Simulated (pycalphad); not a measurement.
CALPHAD calculation (pycalphad, COST 507 light-alloy database (1999)), 1 atm. The data set is of 1999 and partly superseded. Kinetics are ignored, which matters at the lower temperatures.

Cu-43Y (at.%): equilibrium cooling sequence

```json
[
 {"T (K)": "1173.7", "phases above": "LIQUID", "phases below": "CUY + LIQUID"},
 {"T (K)": "1112.8", "phases above": "CUY + LIQUID", "phases below": "CU2Y_R + CUY"}
]
```

Changes were sought between steps of 50 K, so a narrower field can be missed.

Database names, with the compositions (at.%) that they take in these runs: CUY: Cu 50 Y 50; CU2Y_R: Cu 67 Y 33.
